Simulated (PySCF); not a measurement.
Gas-phase reaction: 3 Si + 5 SiH₄ ⇌ 4 Si₂H₅

Method: PySCF energies (xtb for GFN2) plus ideal-gas RRHO corrections (1 bar). † marks an energy on the PBE0/def2-TZVP geometry and frequencies; other levels use their own. MP2 freezes the core. 6-31G* has spherical d functions here. Open shells (unrestricted): Si (multiplicity 3, electronic degeneracy 9), Si₂H₅ (multiplicity 2); the rest are closed-shell singlets. GFN2 has no spin-polarisation term. Spin-orbit splitting is ignored; it lowers the true energy and changes the entropy of Si. B3LYP is the form with VWN-RPA correlation. Si₂H₅: computed as isolated molecules; such fragments, hydroxides, amides, oligomers or adducts are transient or little studied in the gas. MP2 isn't extrapolated to the basis-set limit; its ΔH°(298 K) is -523.9 kJ in def2-SVP and -578.8 kJ in def2-TZVPP. The harmonic model lacks anharmonicity and excited electronic states, which grow with temperature; levels with a mode under 35 cm⁻¹ are left out. Internal rotation in Si₂H₅ is treated as a harmonic vibration of one conformer, which makes the entropy rough.

ΔH° and ΔS° at 298 K: B3LYP/6-31G* -559 kJ, -362 J/K; GFN2-xTB -593 kJ, -351 J/K; HF/def2-TZVP† -396 kJ, -361 J/K; MP2/def2-TZVPP† -579 kJ, -361 J/K; PBE/def2-TZVP† -682 kJ, -361 J/K; PBE0/def2-SVP† -666 kJ, -361 J/K.

### Question
With the heat capacities included, give log10 K (1 bar) at 1000, 1400, 1600, 1800, 2000 K from B3LYP/6-31G*, GFN2-xTB, HF/def2-TZVP†, MP2/def2-TZVPP†, PBE/def2-TZVP†, PBE0/def2-SVP†.

### Answer
```csv
T (K),B3LYP/6-31G*,GFN2-xTB,HF/def2-TZVP†,MP2/def2-TZVPP†,PBE/def2-TZVP†,PBE0/def2-SVP†
1000,11.2,13.5,2.8,12.3,17.7,16.9
1400,3.4,5.1,-2.7,4.2,8.0,7.4
1600,0.9,2.6,-4.3,1.7,5.0,4.5
1800,-0.9,0.6,-5.6,-0.3,2.7,2.3
2000,-2.4,-1.0,-6.6,-1.8,0.9,0.5
```
